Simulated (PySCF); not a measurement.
Gas-phase reaction: Ga₂F₆ + 2 Cl₂ ⇌ 2 GaCl₂ + 3 F₂

Computed with PySCF and rigid-rotor harmonic-oscillator thermochemistry at 1 bar. † marks an energy on the PBE0/def2-TZVP geometry and frequencies; other levels use their own. MP2 freezes the core. Open shells (unrestricted): GaCl₂ (multiplicity 2); the rest are closed-shell singlets. B3LYP is the form with VWN-RPA correlation. Ga: all electrons, no relativistic terms. Ga₂F₆, GaCl₂: computed as isolated molecules; such fragments, hydroxides, amides, oligomers or adducts are transient or little studied in the gas. MP2 isn't extrapolated to the basis-set limit; its ΔH°(298 K) is 1701.9 kJ in def2-SVP and 1731.8 kJ in def2-TZVPP. The harmonic model lacks anharmonicity and excited electronic states, which grow with temperature; levels with a mode under 35 cm⁻¹ are left out. Soft modes under 120 cm⁻¹ make the harmonic entropy rough for Ga₂F₆, GaCl₂.

ΔH° and ΔS° at 298 K: B3LYP/def2-TZVP† 1564 kJ, 337 J/K; MP2/def2-SVP† 1702 kJ, 337 J/K; MP2/def2-TZVPP† 1732 kJ, 337 J/K; PBE/def2-SVP 1490 kJ, 335 J/K; PBE0/def2-TZVP 1573 kJ, 337 J/K; ωB97M-V/def2-TZVP† 1618 kJ, 337 J/K.

With the heat capacities included, give log10 K (1 bar) at 800, 1000, 1600, 1800, 2500 K from B3LYP/def2-TZVP†, MP2/def2-SVP†, MP2/def2-TZVPP†, PBE/def2-SVP, PBE0/def2-TZVP, ωB97M-V/def2-TZVP†.


| T (K) | B3LYP/def2-TZVP† | MP2/def2-SVP† | MP2/def2-TZVPP† | PBE/def2-SVP | PBE0/def2-TZVP | ωB97M-V/def2-TZVP† |
|---|---|---|---|---|---|---|
| 800 | -84.9 | -94.0 | -95.9 | -80.2 | -85.5 | -88.5 |
| 1000 | -64.7 | -71.9 | -73.5 | -61.0 | -65.2 | -67.6 |
| 1600 | -34.6 | -39.1 | -40.1 | -32.3 | -34.9 | -36.4 |
| 1800 | -29.1 | -33.1 | -33.9 | -27.0 | -29.3 | -30.7 |
| 2500 | -16.8 | -19.7 | -20.3 | -15.4 | -17.0 | -17.9 |
